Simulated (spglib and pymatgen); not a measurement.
**TbZn12 in I4/mmm**

Space group I4/mmm (No. 139); a = b = 8.7900 Å, c = 5.0870 Å, α = β = γ = 90.00°

```csv
atom,site,symmetry,x,y,z
Tb,2a,4/mmm,0.0000,0.0000,0.0000
Zn,8f,..2/m,0.2500,0.2500,0.2500
Zn,8i,m2m.,0.0000,0.3542,0.0000
Zn,8j,m2m.,0.0000,0.2173,0.5000
```

In the conventional cell, repeated periodically, the Zn atom at (0.0000, 0.2173, 0.5000) of the first cell is removed; no atom relaxes.

**Question.** Which space group has the crystal after this change?

**Answer.** Orthorhombic, point group mm2 (order 4, from 16), Pearson symbol oP25. (No energy is implied.) Sites in one of the equivalent settings:

Space group Pmm2 (No. 25); a = 5.0870 Å, b = c = 8.7900 Å, α = β = γ = 90.00°

```
atom  site  symmetry       x       y       z
----  ----  --------  ------  ------  ------
Tb      1a       mm2  0.0000  0.0000  0.0000
Zn      4i         1  0.7500  0.7500  0.7500
Zn      2h       m..  0.5000  0.1458  0.5000
Zn      1a       mm2  0.0000  0.0000  0.3542
Zn      1a       mm2  0.0000  0.0000  0.6458
Zn      2g       m..  0.0000  0.2827  0.5000
Zn      1c       mm2  0.5000  0.0000  0.7827
Tb      1d       mm2  0.5000  0.5000  0.5000
Zn      4i         1  0.2500  0.2500  0.2500
Zn      2g       m..  0.0000  0.3542  0.0000
Zn      1d       mm2  0.5000  0.5000  0.8542
Zn      1d       mm2  0.5000  0.5000  0.1458
Zn      2h       m..  0.5000  0.2173  0.0000
Zn      1b       mm2  0.0000  0.5000  0.2827
Zn      1b       mm2  0.0000  0.5000  0.7173
```

Coordinates from mp-1104493 of the Materials Project (computed, not measured). Worked out with spglib and pymatgen to 0.01 Å.
